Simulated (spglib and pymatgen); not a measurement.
Sr2Nd(FeO3)3 structure problem

An unreduced description of a crystal follows.

```
CELL_PARAMETERS angstrom
      0.00000    -5.57756     0.00000
      4.78657    -2.78878     0.00000
      4.78146    -2.78878    13.49056
ATOMIC_POSITIONS crystal
  Fe 0.59121 0.70204 0.70159
  Fe 0.25851 0.03454 0.03569
  Fe 0.92461 0.86704 0.86979
  Fe 0.59241 0.20204 0.20159
  Fe 0.92581 0.36704 0.36979
  Fe 0.25851 0.53454 0.53569
  Nd 0.25881 0.28454 0.78569
  Nd 0.25821 0.78454 0.28569
  O  0.37711 0.12174 0.62429
  O  0.60341 0.42104 0.45639
  O  0.46411 0.62174 0.12429
  O  0.81661 0.28454 0.78569
  O  0.56571 0.99494 0.94149
  O  0.13991 0.94734 0.44709
  O  0.27241 0.73034 0.79169
  O  0.95131 0.07414 0.12989
  O  0.91361 0.64804 0.61499
  O  0.24461 0.33874 0.27969
  O  0.05291 0.44734 0.94709
  O  0.10641 0.92104 0.95639
  O  0.79281 0.23034 0.29169
  O  0.70041 0.78454 0.28569
  O  0.43191 0.57414 0.62989
  O  0.41061 0.14804 0.11499
  O  0.08511 0.49494 0.44149
  O  0.72421 0.83874 0.77969
  Sr 0.92271 0.11764 0.61899
  Sr 0.92791 0.61764 0.11899
  Sr 0.58911 0.45144 0.95239
  Sr 0.59431 0.95144 0.45239
```

Problem. Determine the space group and list the independent atoms.

Solution. Monoclinic, point group 2/m, Pearson symbol mS60; the primitive cell holds 30 atoms. Sites, in one of the equivalent choices of origin:

Space group C2/c (No. 15); a = 9.573 Å, b = 5.578 Å, c = 13.491 Å, α = γ = 90.00°, β = 90.02°

| atom | site | symmetry | x | y | z |
|---|---|---|---|---|---|
| Sr | 8f | 1 | 0.3332 | 0.0026 | 0.0833 |
| Nd | 4e | 2 | 0.0000 | 0.0003 | 0.7500 |
| Fe | 8f | 1 | 0.3333 | 0.0006 | 0.3341 |
| Fe | 4a | -1 | 0.0000 | 0.0000 | 0.0000 |
| O | 8f | 1 | 0.1621 | 0.0435 | 0.4114 |
| O | 4e | 2 | 0.0000 | 0.4419 | 0.2500 |
| O | 8f | 1 | 0.2741 | 0.2602 | 0.2440 |
| O | 8f | 1 | 0.0964 | 0.2485 | 0.0793 |
| O | 8f | 1 | 0.0669 | 0.2403 | 0.5942 |

Structure: Materials Project mp-1218798, relaxed with DFT. Worked out with spglib and pymatgen to 0.01 Å.
